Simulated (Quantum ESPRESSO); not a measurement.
**Convergence series on Nb3Sn (P1, 8 atoms in the cell)**

```
CELL_PARAMETERS angstrom
      5.32456     0.00000     0.00000
      0.00000     5.32456     0.00000
      0.00000     0.00000     5.32456
ATOMIC_POSITIONS crystal
  Nb 0.25765 0.00620 0.50879
  Nb 0.74308 0.99423 0.50626
  Nb 0.50126 0.75035 0.00148
  Nb 0.50623 0.24895 0.99669
  Nb 0.00092 0.50472 0.73993
  Nb 0.99986 0.49617 0.24636
  Sn 0.99784 0.99166 0.00313
  Sn 0.49316 0.50772 0.49738
```

Method of the run: LDA (PZ), GBRV 1.5 ultrasoft (LDA) pseudopotentials (plane waves; Quantum ESPRESSO).

The starting cell comes from a database of computed structures (which also holds hypothetical and non-ambient phases and stackings), without a prior relaxation at this level. Its atoms were displaced at random from the sites of space group no. 223. Spin polarisation is off. In the base run, with a pressure of about -10 GPa the cell is away from its equilibrium volume at this level. Without a gap this mesh is coarse (it stands for a supercell whose shortest vector is 16 Å).

Held fixed: occupations = smearing; smearing = marzari-vanderbilt; degauss = 0.0036749 Ry; potentials = {Nb: nb_lda_v1.uspp.F.UPF, Sn: sn_lda_v1.4.uspp.F.UPF}; K_POINTS = automatic 3 3 3 0 0 0; conv_thr = 1e-10 Ry. Moved along with it: ecutrho.

ΔF is the free energy per atom less that of the last row (70 Ry).

| ecutwfc | ΔF (meV/atom) | pressure (GPa) | largest force (eV/Å) | plane waves | iterations | rough core time (s) |
|---|---|---|---|---|---|---|
| 16 Ry | 1099.5 | -21.97 | 0.506 | 1141 | 20 | 30 |
| 20 Ry | 863.2 | -16.65 | 0.511 | 1562 | 21 | 50 |
| 24 Ry | 543.9 | -21.95 | 0.508 | 2028 | 20 | 60 |
| 28 Ry | 236.4 | -18.83 | 0.509 | 2562 | 21 | 80 |
| 32 Ry | 87.1 | -13.35 | 0.510 | 3129 | 21 | 100 |
| 36 Ry | 48.8 | -10.24 | 0.509 | 3743 | 20 | 100 |
| 40 Ry | 46.0 | -9.83 | 0.509 | 4385 | 21 | 200 |
| 46 Ry | ? | -10.68 | 0.510 | 5377 | 21 | 200 |
| 52 Ry | ? | -10.52 | 0.509 | 6467 | 21 | 200 |
| 60 Ry | 1.63 | -9.79 | 0.509 | 8025 | 21 | 200 |
| 70 Ry | 0.00 | -9.88 | 0.509 | 10083 | 21 | 300 |

**Question.** Some entries are withheld; supply them.

**Answer.** 
- 46 Ry, ΔF (meV/atom): 32.6
- 52 Ry, ΔF (meV/atom): 11.6
